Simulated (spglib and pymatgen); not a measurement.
```cif
data_Y4
_chemical_formula_sum 'Y4'
_space_group_name_H-M_alt 'Fm-3m'
_space_group_IT_number 225
_space_group_name_Hall '-F 4 2 3'
_cell_length_a 5.10398
_cell_length_b 5.10398
_cell_length_c 5.10398
_cell_angle_alpha 90.000
_cell_angle_beta 90.000
_cell_angle_gamma 90.000
loop_
_atom_site_label
_atom_site_type_symbol
_atom_site_symmetry_multiplicity
_atom_site_Wyckoff_symbol
_atom_site_fract_x
_atom_site_fract_y
_atom_site_fract_z
_atom_site_occupancy
Y1 Y 4 a 0.00000 0.00000 0.00000 1
```

What layers does a cut along (110) meet, and what is the surface unit cell?

Surface mesh 3.609 Å × 5.104 Å, angle 90.0°, area 18.42 Å². The stacking repeats (up to a lateral shift) every 1.805 Å. Layers (atoms within 0.1 Å grouped), per mesh:

```tsv
layer	height (Å)	atoms	gap to next (Å)
1	0.00	Y	1.80
```

The structure is the DFT-relaxed one (GGA, GGA+U or r2SCAN) of Materials Project entry mp-9. Analysis: spglib and pymatgen, 0.01 Å.
